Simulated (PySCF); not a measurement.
Gas-phase reaction: 3 In(CH₃)₂NH₂ ⇌ 3 InH₃ + 2 NH + (CH₃)₂NH + C₄H₆ (butadiene)

Method: PySCF energies plus ideal-gas RRHO corrections (1 bar). † marks an energy on the PBE0/def2-TZVP geometry and frequencies; other levels use their own. MP2 and CCSD(T) freeze the core. Open shells (unrestricted): NH (multiplicity 3); the rest are closed-shell singlets. B3LYP is the form with VWN-RPA correlation. In: scalar-relativistic def2 core potential, no spin-orbit coupling. Methyl groups turn as free rotors in In(CH₃)₂NH₂. In(CH₃)₂NH₂, InH₃: computed as isolated molecules; such fragments, hydroxides, amides, oligomers or adducts are transient or little studied in the gas. MP2 isn't extrapolated to the basis-set limit; its ΔH°(298 K) is 1167.3 kJ in def2-SVP and 1337.0 kJ in def2-TZVPP. CCSD(T) isn't extrapolated to the basis-set limit. The harmonic model lacks anharmonicity and excited electronic states, which grow with temperature; levels with a mode under 35 cm⁻¹ are left out. Internal rotation in (CH₃)₂NH, C₄H₆ (butadiene) is treated as a harmonic vibration of one conformer, which makes the entropy rough. Soft modes under 120 cm⁻¹ make the harmonic entropy rough for In(CH₃)₂NH₂.

| level | ΔE electronic, kJ | ΔH°(298 K), kJ | ΔS°(298 K), J/K | ΔG°(1200 K), kJ |
|---|---|---|---|---|
| B3LYP/def2-TZVP† | 1231 | 1128 | 464 | 579 |
| CCSD(T)/def2-SVP† | 1160 | 1057 | 464 | 509 |
| MP2/def2-SVP† | 1271 | 1167 | 464 | 619 |
| PBE/def2-SVP | 1272 | 1169 | 442 | 647 |
| PBE/def2-TZVP† | 1324 | 1220 | 464 | 672 |
| r2SCAN/def2-TZVP† | 1292 | 1189 | 464 | 641 |
| LDA/def2-TZVP† | 1520 | 1417 | 464 | 868 |
| ωB97M-V/def2-TZVP† | 1306 | 1202 | 464 | 654 |
| ωB97X-V/def2-TZVP† | 1310 | 1207 | 464 | 658 |
ΔH° is lowest at CCSD(T)/def2-SVP† and highest at LDA/def2-TZVP†. No reference value is set beside these.
